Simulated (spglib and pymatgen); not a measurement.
```cif
data_Ce8S44Y22
_chemical_formula_sum 'Ce8 Y22 S44'
_space_group_name_H-M_alt 'C2/m'
_space_group_IT_number 12
_space_group_name_Hall '-C 2y'
_cell_length_a 39.26000
_cell_length_b 3.95893
_cell_length_c 11.40768
_cell_angle_alpha 90.000
_cell_angle_beta 91.614
_cell_angle_gamma 90.000
loop_
_space_group_symop_operation_xyz
  'x, y, z'
  '-x, -y, -z'
  '-x, y, -z'
  'x, -y, z'
  'x+1/2, y+1/2, z'
  '-x+1/2, -y+1/2, -z'
  '-x+1/2, y+1/2, -z'
  'x+1/2, -y+1/2, z'
loop_
_atom_site_label
_atom_site_type_symbol
_atom_site_symmetry_multiplicity
_atom_site_Wyckoff_symbol
_atom_site_fract_x
_atom_site_fract_y
_atom_site_fract_z
_atom_site_occupancy
Ce1 Ce 4 i 0.10440 0.00000 0.01150 1
Ce2 Ce 4 i 0.36710 0.00000 0.34780 1
Y1 Y 4 i 0.29790 0.50000 0.05870 1
Y2 Y 4 i 0.46180 0.00000 0.27040 1
Y3 Y 4 i 0.15770 0.50000 0.30070 1
Y4 Y 4 i 0.26330 0.00000 0.35140 1
Y5 Y 4 i 0.06960 0.00000 0.36080 1
Y6 Y 2 a 0.00000 0.00000 0.00000 1
S1 S 4 i 0.08800 0.00000 0.75190 1
S2 S 4 i 0.18900 0.00000 0.69050 1
S3 S 4 i 0.28020 0.00000 0.58880 1
S4 S 4 i 0.44470 0.00000 0.49340 1
S5 S 4 i 0.13500 0.00000 0.45410 1
S6 S 4 i 0.09290 0.50000 0.21110 1
S7 S 4 i 0.45260 0.00000 0.03060 1
S8 S 4 i 0.35080 0.00000 0.09170 1
S9 S 4 i 0.16860 0.00000 0.15070 1
S10 S 4 i 0.00780 0.00000 0.24010 1
S11 S 4 i 0.25500 0.00000 0.11890 1
```

Question: How many optical modes are there at Γ, of which symmetry, and which show in IR and Raman spectra?

Answer: Point group 2/m, 37 atoms in the primitive cell, 111 modes. Γ = 36Ag + 18Bg + 19Au + 38Bu. Acoustic: Au + 2Bu. IR active: 18Au + 36Bu. Raman active: 36Ag + 18Bg. Silent: none. (Labels as in phonopy's character tables, standard setting.)

Structure: Materials Project mp-1199263, relaxed with DFT. (spglib and pymatgen; tolerance 0.01 Å.)
